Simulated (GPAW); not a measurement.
## Screening of a field by Cr2NCl2 MXene monolayer

Aim: the dipole that a field along the normal induces in Cr2NCl2 MXene monolayer.

Calculated with GPAW 26.7.0; GPAW, PAW setups; layer in a repeated cell with vacuum, relaxation of atoms and in-plane cell, in the first sound run; inputs show where later runs differ.

Most raw output is cut from this account.

### 1. The starting structure

The cell holds 5 atoms: 2 Cl, 2 Cr and 1 N. Its edges and angles: a = 2.764 Å, b = 2.764 Å, c = 21.413 Å, α = 90.0°, β = 90.0°, γ = 120.0°. Vacuum lies along c.

### 2. Relaxing the atoms

The atoms are relaxed first, since the surface dipole, and with it the work function, follows the positions of the outer layers.

Input file run.py:

```python
import json
import numpy as np
from ase import Atoms
from ase.filters import FrechetCellFilter
from ase.optimize import BFGS
from gpaw import GPAW, PW

slab = Atoms(
    ['Cl', 'Cr', 'N', 'Cr', 'Cl'],
    positions=[
        [-0.00000, 1.59607, 8.00000],
        [1.38224, 0.79804, 9.61555],
        [0.00000, 0.00000, 10.70634],
        [-0.00000, 1.59607, 11.79713],
        [1.38224, 0.79804, 13.41268]],
    cell=[[2.76448, 0.0, 0.0], [-1.38224, 2.39411, 0.0], [0.0, 0.0, 21.4127]],
    pbc=[True, True, True],
    magmoms=[0.0, 2.0, 0.0, 2.0, 0.0])

slab.calc = GPAW(mode=PW(600), xc='PBE', kpts={'size': (12, 12, 1), 'gamma': True},
                 occupations={'name': 'fermi-dirac', 'width': 0.05}, nbands='160%',
                 convergence={'density': 1e-05}, maxiter=200,
                 symmetry={'tolerance': 1e-3}, txt='slab.txt')
result = {}
# The in-plane cell is free; stress needs a cell that repeats along all three vectors
path = []
opt = BFGS(FrechetCellFilter(slab, mask=[1, 1, 0, 0, 0, 1]), maxstep=0.2)
opt.attach(lambda: path.append((slab.get_potential_energy(), slab.positions.tolist(), slab.get_forces().tolist())))
result['relaxed'] = bool(opt.run(fmax=0.02, steps=45))
result['path'] = path
result['cell'] = slab.cell.tolist()
print('in-plane lattice', slab.cell.cellpar().round(4)[[0, 1, 5]])
energy = slab.get_potential_energy()
fermi = slab.calc.get_fermi_level()
v = slab.calc.get_electrostatic_potential().mean((0, 1)) - fermi
n = slab.calc.get_pseudo_density().mean((0, 1))
L = slab.cell[2, 2]
z = np.arange(len(v)) * L / len(v)
low, high = slab.positions[:, 2].min(), slab.positions[:, 2].max()
below, above = np.interp([low - 5.8, high + 5.8], z, v)
slopes = [np.interp(x, z, np.gradient(v, z)) for x in (low - 5.8, high + 5.8)]
eps = np.array([[slab.calc.get_eigenvalues(k, s) for k in range(len(slab.calc.get_ibz_k_points()))]
                for s in range(slab.calc.get_number_of_spins())]) - fermi
top, bottom = eps[eps < 0].max(), eps[eps > 0].min()
dipole = slab.get_dipole_moment()[2]
print(f'energy {energy:.4f} eV, Fermi level {fermi:.4f} eV, dipole {dipole:.5f} e A')
print(f'potential 5.8 A off the faces, from the Fermi level: lower {below:.4f} eV, upper {above:.4f} eV')
print(f'slope of the potential there: lower {slopes[0]:.5f}, upper {slopes[1]:.5f} eV/A')
print(f'nearest levels on the mesh: {top:.4f} and {bottom:.4f} eV')
print('magnetic moment', round(slab.get_magnetic_moment(), 3))
result.update(energy=energy, fermi=fermi, dipole=dipole, below=below, above=above, slopes=slopes, edges=[top, bottom],
              z=z.tolist(), v=v.tolist(), n=n.tolist(), positions=slab.positions.tolist(),
              forces=slab.get_forces(apply_constraint=False).tolist(), moments=slab.get_magnetic_moments().tolist())
json.dump(result, open('result.json', 'w'))
```

Launch:

```sh
> OMP_NUM_THREADS=1 OPENBLAS_NUM_THREADS=1 python run.py
```

Elapsed: 41 min, on 1 thread of Intel Xeon Platinum 8175M at 2.50GHz (Skylake/Cascade Lake), shared host; peak memory 0.89 GiB.

Numbers from this step:

* dipole along the normal: -3.78e-5 e·Å
* levels nearest the Fermi level on the mesh: -0.01179, 0.02786 eV from the Fermi level
* site moments: 0.02819, 2.619, -0.05841, 2.619, 0.02819 μB
* sum of the site moments: 5.237 μB

The electrostatic potential energy of an electron (without an applied field's), less the Fermi level, planar mean oscillates, so the rows of the table below give means over windows of 1.54 Å about each position, cut where the curve ends. Its maxima inside the range that stand out by 2 % of the span (Å: eV): 8.7: -3.83, 10.3: -7.49, 11.1: -7.49, 12.7: -3.83. Its minima: 8.1: -19.5, 9.6: -15.2, 10.7: -13.2, 11.8: -15.2, 13.4: -19.5.

The electrostatic potential energy of an electron (without an applied field's), less the Fermi level, planar mean by z; means over each step:

z (Å), electrostatic potential energy of an electron (without an applied field's), less the Fermi level, planar mean (eV) and a bar from the least value:
```
     0.77        4.8 ##############################
     2.31        4.8 ##############################
     3.85        4.8 ##############################
     5.39        4.8 ##############################
     6.93        1.5 ########################
     8.47      -10.3 ##
    10.01      -11.5 
    11.55      -11.0 #
    13.09      -10.3 ##
    14.63        2.8 ##########################
    16.17        4.8 ##############################
    17.71        4.8 ##############################
    19.25        4.8 ##############################
    20.79        4.8 ##############################
```

The pseudo valence density, planar mean oscillates, so the rows of the table below give means over windows of 1.28 Å about each position, cut where the curve ends. Its maxima inside the range that stand out by 2 % of the span (Å: e/Å³): 8.2: 0.577, 9.6: 0.571, 10.8: 0.708, 11.8: 0.571, 13.2: 0.577. Its minima: 9.1: 0.338, 10.1: 0.511, 11.3: 0.511, 12.3: 0.338.

Table of pseudo valence density, planar mean by z; means over each step:

```
z (Å)  pseudo valence density, planar mean (e/Å³)
 4.48                                      4.6e-5
 5.76                                     0.00329
 7.04                                       0.189
 8.32                                       0.495
 9.60                                       0.484
10.88                                       0.623
12.16                                       0.446
13.44                                       0.504
14.72                                      0.0765
16.00                                     0.00101
17.28                                      1.5e-5
```

Site moment by atom:

```csv
atom,site moment (μB)
Cl1,0.03
Cr2,2.62
N3,-0.06
Cr4,2.62
Cl5,0.03
```

The relaxation lowered the energy of the cell by 2.84 eV (energies extrapolated to zero smearing; the optimiser's log prints free energies). The largest force left on a free atom is 0.0052 eV/Å.

### 3. Plane waves, PBE

With the geometry fixed, the planar mean of the potential gives the vacuum level on each side.

This step: GPAW, PAW setups; slab in vacuum (GPAW 26.7.0).

Edit run.py of step 2 so:

```diff
@@ -3,4 +3,2 @@
 from ase import Atoms
-from ase.filters import FrechetCellFilter
-from ase.optimize import BFGS
 from gpaw import GPAW, PW
@@ -10,24 +8,17 @@
     positions=[
-        [-0.00000, 1.59607, 8.00000],
-        [1.38224, 0.79804, 9.61555],
-        [0.00000, 0.00000, 10.70634],
-        [-0.00000, 1.59607, 11.79713],
-        [1.38224, 0.79804, 13.41268]],
-    cell=[[2.76448, 0.0, 0.0], [-1.38224, 2.39411, 0.0], [0.0, 0.0, 21.4127]],
-    pbc=[True, True, True],
+        [0.00000, 1.81800, 8.00000],
+        [1.57443, 0.90900, 9.61679],
+        [0.00000, -0.00000, 10.70097],
+        [0.00000, 1.81800, 11.78516],
+        [1.57443, 0.90900, 13.40194]],
+    cell=[[3.14887, 0.0, 0.0], [-1.57443, 2.727, 0.0], [0.0, 0.0, 21.4019]],
+    pbc=[True, True, False],
     magmoms=[0.0, 2.0, 0.0, 2.0, 0.0])
 
-slab.calc = GPAW(mode=PW(600), xc='PBE', kpts={'size': (12, 12, 1), 'gamma': True},
+slab.calc = GPAW(mode=PW(500), xc='PBE', kpts={'size': (12, 12, 1), 'gamma': True},
                  occupations={'name': 'fermi-dirac', 'width': 0.05}, nbands='160%',
                  convergence={'density': 1e-05}, maxiter=200,
+                 poissonsolver={'dipolelayer': 'xy'},
                  symmetry={'tolerance': 1e-3}, txt='slab.txt')
 result = {}
-# The in-plane cell is free; stress needs a cell that repeats along all three vectors
-path = []
-opt = BFGS(FrechetCellFilter(slab, mask=[1, 1, 0, 0, 0, 1]), maxstep=0.2)
-opt.attach(lambda: path.append((slab.get_potential_energy(), slab.positions.tolist(), slab.get_forces().tolist())))
-result['relaxed'] = bool(opt.run(fmax=0.02, steps=45))
-result['path'] = path
-result['cell'] = slab.cell.tolist()
-print('in-plane lattice', slab.cell.cellpar().round(4)[[0, 1, 5]])
 energy = slab.get_potential_energy()
```

Elapsed: 3.4 min, on 1 thread; peak memory 0.33 GiB.

This step gave:

* dipole along the normal: 9.55e-4 e·Å
* levels nearest the Fermi level on the mesh: -0.01488, 0.02549 eV from the Fermi level
* upper work function: 4.828 eV
* lower work function: 4.841 eV
* site moments: 0.02808, 2.616, -0.05871, 2.616, 0.02808 μB
* sum of the site moments: 5.230 μB

The electrostatic potential energy of an electron (without an applied field's), less the Fermi level, planar mean oscillates, so the rows of the table below give means over windows of 1.43 Å about each position, cut where the curve ends. Its maxima inside the range that stand out by 2 % of the span (Å: eV): 8.8: -3.78, 10.2: -7.57, 11.2: -7.57, 12.6: -3.79. Its minima: 8.0: -19.6, 9.6: -15.2, 10.7: -13.2, 11.8: -15.2, 13.4: -19.6.

Electrostatic potential energy of an electron (without an applied field's), less the Fermi level, planar mean against z; means over each step:

```csv
z (Å),"electrostatic potential energy of an electron (without an applied field's), less the Fermi level, planar mean (eV)"
0.71,4.84
2.15,4.84
3.58,4.84
5.01,4.83
6.44,4.26
7.87,-9.79
9.30,-9.61
10.73,-9.57
12.16,-9.45
13.59,-9.54
15.02,4.33
16.45,4.82
17.88,4.83
19.31,4.83
20.74,4.83
```

The pseudo valence density, planar mean oscillates, so the rows of the table below give means over windows of 1 Å about each position, cut where the curve ends. Its maxima inside the range that stand out by 2 % of the span (Å: e/Å³): 8.2: 0.578, 9.7: 0.566, 10.7: 0.708, 11.7: 0.566, 13.2: 0.578. Its minima: 9.0: 0.334, 9.9: 0.511, 11.5: 0.511, 12.4: 0.334.

The pseudo valence density, planar mean by z; means over each step:

```
z (Å)  pseudo valence density, planar mean (e/Å³)
    4                                      8.8e-6
    5                                      2.0e-4
    6                                     0.00573
    7                                       0.158
    8                                       0.528
    9                                       0.411
   10                                       0.562
   11                                       0.623
   12                                       0.462
   13                                       0.495
   14                                       0.341
   15                                      0.0237
   16                                      7.6e-4
   17                                      3.0e-5
```

The potential is flat to 1.0e-4 eV/Å where it is read, so the vacuum is wide enough.

### 4. Field on

A uniform field along the normal polarises the slab; the atoms stay fixed, so this is the electronic response alone.

Edit run.py of step 3 so:

```diff
@@ -4,2 +4,3 @@
 from gpaw import GPAW, PW
+from gpaw.external import ConstantElectricField
 
@@ -21,2 +22,3 @@
                  poissonsolver={'dipolelayer': 'xy'},
+                 external=ConstantElectricField(-0.2, [0, 0, 1]),
                  symmetry={'tolerance': 1e-3}, txt='slab.txt')
```

The job ended after 17 min (1 thread; peak memory 0.65 GiB).

Numbers from this step:

```
dipole along the normal                                         : -0.06555 e·Å
levels nearest the Fermi level on the mesh                      : -0.01516, 0.02501 eV from the Fermi level
site moments                                                    : 0.02789, 2.616, -0.05865, 2.616, 0.02823 μB
sum of the site moments                                         : 5.229 μB
potential below the slab, the applied field's own ramp left out : 4.145 eV from the Fermi level
potential above the slab, the applied field's own ramp left out : 5.526 eV from the Fermi level
```

The electrostatic potential energy of an electron (without an applied field's), less the Fermi level, planar mean oscillates, so the rows of the table below give means over windows of 1.43 Å about each position, cut where the curve ends. Its maxima inside the range that stand out by 2 % of the span (Å: eV): 8.8: -4.14, 10.2: -7.66, 11.2: -7.48, 12.6: -3.43. Its minima: 8.0: -20.1, 9.6: -15.4, 10.7: -13.2, 11.8: -15.0, 13.4: -19.1.

The electrostatic potential energy of an electron (without an applied field's), less the Fermi level, planar mean by z; means over each step:

```csv
z (Å),"electrostatic potential energy of an electron (without an applied field's), less the Fermi level, planar mean (eV)"
0.71,4.24
2.15,4.15
3.58,4.14
5.01,4.14
6.44,3.58
7.87,-10.3
9.30,-9.87
10.73,-9.56
12.16,-9.18
13.59,-9.00
15.02,5.01
16.45,5.52
17.88,5.53
19.31,5.53
20.74,5.47
```

The dipole is now -0.0655 e Å, against 9.6e-4 in the run without a field.

### 5. In a field

Edit run.py of step 4 so:

```diff
@@ -22,3 +22,3 @@
                  poissonsolver={'dipolelayer': 'xy'},
-                 external=ConstantElectricField(-0.2, [0, 0, 1]),
+                 external=ConstantElectricField(-0.1, [0, 0, 1]),
                  symmetry={'tolerance': 1e-3}, txt='slab.txt')
```

The job ended after 17 min (1 thread; peak memory 0.65 GiB).

This step gave:

```
dipole along the normal                                         : -0.03279 e·Å
levels nearest the Fermi level on the mesh                      : -0.01507, 0.02514 eV from the Fermi level
site moments                                                    : 0.02798, 2.616, -0.05867, 2.616, 0.02815 μB
sum of the site moments                                         : 5.230 μB
potential below the slab, the applied field's own ramp left out : 4.489 eV from the Fermi level
potential above the slab, the applied field's own ramp left out : 5.180 eV from the Fermi level
```

The electrostatic potential energy of an electron (without an applied field's), less the Fermi level, planar mean oscillates, so the rows of the table below give means over windows of 1.43 Å about each position, cut where the curve ends. Its maxima inside the range that stand out by 2 % of the span (Å: eV): 8.8: -3.96, 10.2: -7.62, 11.2: -7.52, 12.6: -3.61. Its minima: 8.0: -19.9, 9.6: -15.3, 10.7: -13.2, 11.8: -15.1, 13.4: -19.4.

Electrostatic potential energy of an electron (without an applied field's), less the Fermi level, planar mean against z; means over each step:

z (Å), electrostatic potential energy of an electron (without an applied field's), less the Fermi level, planar mean (eV) and a bar from the least value:
```
     0.71        4.5 #############################
     2.15        4.5 #############################
     3.58        4.5 #############################
     5.01        4.5 #############################
     6.44        3.9 ############################
     7.87      -10.1 
     9.30       -9.7 #
    10.73       -9.6 #
    12.16       -9.3 #
    13.59       -9.3 ##
    15.02        4.7 #############################
    16.45        5.2 ##############################
    17.88        5.2 ##############################
    19.31        5.2 ##############################
    20.74        5.2 ##############################
```

The dipole is now -0.0328 e Å, against 9.6e-4 in the run without a field.

### 6. Field on

Edit run.py of step 5 so:

```diff
@@ -22,3 +22,3 @@
                  poissonsolver={'dipolelayer': 'xy'},
-                 external=ConstantElectricField(-0.1, [0, 0, 1]),
+                 external=ConstantElectricField(-0.05, [0, 0, 1]),
                  symmetry={'tolerance': 1e-3}, txt='slab.txt')
```

It took 19 min on 1 thread; peak memory 0.66 GiB.

The electrostatic potential energy of an electron (without an applied field's), less the Fermi level, planar mean oscillates, so the rows of the table below give means over windows of 1.43 Å about each position, cut where the curve ends. Its maxima inside the range that stand out by 2 % of the span (Å: eV): 8.8: -3.87, 10.2: -7.59, 11.2: -7.55, 12.6: -3.70. Its minima: 8.0: -19.7, 9.6: -15.2, 10.7: -13.2, 11.8: -15.1, 13.4: -19.5.

Table of electrostatic potential energy of an electron (without an applied field's), less the Fermi level, planar mean by z; means over each step:

z (Å), electrostatic potential energy of an electron (without an applied field's), less the Fermi level, planar mean (eV) and a bar from the least value:
```
     0.71        4.7 #############################
     2.15        4.7 #############################
     3.58        4.7 #############################
     5.01        4.7 #############################
     6.44        4.1 ############################
     7.87       -9.9 
     9.30       -9.7 #
    10.73       -9.6 #
    12.16       -9.4 #
    13.59       -9.4 #
    15.02        4.5 #############################
    16.45        5.0 ##############################
    17.88        5.0 ##############################
    19.31        5.0 ##############################
    20.74        5.0 ##############################
```

### 7. In a field

Edit run.py of step 6 so:

```diff
@@ -22,3 +22,3 @@
                  poissonsolver={'dipolelayer': 'xy'},
-                 external=ConstantElectricField(-0.05, [0, 0, 1]),
+                 external=ConstantElectricField(0.05, [0, 0, 1]),
                  symmetry={'tolerance': 1e-3}, txt='slab.txt')
```

It took 17 min on 1 thread; peak memory 0.66 GiB.

(Part 1 of 2 ends here.)

[Logs are printed without paths, hosts, clocks, repeated set-up lines and the standing remarks that a program may print on its own settings, such as how far it seeks lower states.]

[Hosts, paths, dates, database ids (printed as entryN), source tags and the programs' standing remarks are cut or masked in the printed files.]
